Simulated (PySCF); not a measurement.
Gas-phase reaction: 2 GaH₂Cl ⇌ GaH + GaH₃ + 2 Cl

Computed with PySCF and rigid-rotor harmonic-oscillator thermochemistry at 1 bar. † marks an energy on the PBE0/def2-TZVP geometry and frequencies; other levels use their own. CCSD(T) freezes the core. 6-31G* has spherical d functions here. Open shells (unrestricted): Cl (multiplicity 2, electronic degeneracy 6); the rest are closed-shell singlets. Spin-orbit splitting is ignored; it lowers the true energy and changes the entropy of Cl. B3LYP is the form with VWN-RPA correlation. Ga: all electrons, no relativistic terms. GaH₂Cl, GaH, GaH₃: computed as isolated molecules; such fragments, hydroxides, amides, oligomers or adducts are transient or little studied in the gas. CCSD(T) isn't extrapolated to the basis-set limit; its ΔH°(298 K) is 689.5 kJ in def2-SVP and 725.3 kJ in def2-TZVPP. The harmonic model lacks anharmonicity and excited electronic states, which grow with temperature; levels with a mode under 35 cm⁻¹ are left out.

```json
[
 {"level": "B3LYP/6-31G*", "ΔE electronic, kJ": "682", "ΔH°(298 K), kJ": "673", "ΔS°(298 K), J/K": "225", "ΔG°(1400 K), kJ": "356"},
 {"level": "B3LYP/def2-TZVP†", "ΔE electronic, kJ": "703", "ΔH°(298 K), kJ": "694", "ΔS°(298 K), J/K": "226", "ΔG°(1400 K), kJ": "375"},
 {"level": "CCSD(T)/def2-SVP†", "ΔE electronic, kJ": "699", "ΔH°(298 K), kJ": "689", "ΔS°(298 K), J/K": "226", "ΔG°(1400 K), kJ": "371"},
 {"level": "CCSD(T)/def2-TZVPP†", "ΔE electronic, kJ": "734", "ΔH°(298 K), kJ": "725", "ΔS°(298 K), J/K": "226", "ΔG°(1400 K), kJ": "406"},
 {"level": "PBE/def2-SVP", "ΔE electronic, kJ": "757", "ΔH°(298 K), kJ": "749", "ΔS°(298 K), J/K": "225", "ΔG°(1400 K), kJ": "431"},
 {"level": "PBE/def2-TZVP†", "ΔE electronic, kJ": "751", "ΔH°(298 K), kJ": "742", "ΔS°(298 K), J/K": "226", "ΔG°(1400 K), kJ": "423"},
 {"level": "PBE0/def2-SVP†", "ΔE electronic, kJ": "753", "ΔH°(298 K), kJ": "744", "ΔS°(298 K), J/K": "226", "ΔG°(1400 K), kJ": "425"},
 {"level": "r2SCAN/def2-TZVP†", "ΔE electronic, kJ": "773", "ΔH°(298 K), kJ": "763", "ΔS°(298 K), J/K": "226", "ΔG°(1400 K), kJ": "445"},
 {"level": "LDA/def2-TZVP†", "ΔE electronic, kJ": "862", "ΔH°(298 K), kJ": "853", "ΔS°(298 K), J/K": "226", "ΔG°(1400 K), kJ": "534"},
 {"level": "ωB97M-V/def2-TZVP†", "ΔE electronic, kJ": "749", "ΔH°(298 K), kJ": "740", "ΔS°(298 K), J/K": "226", "ΔG°(1400 K), kJ": "421"}
]
```
ΔH° is lowest at B3LYP/6-31G* and highest at LDA/def2-TZVP†. No reference value is set beside these.
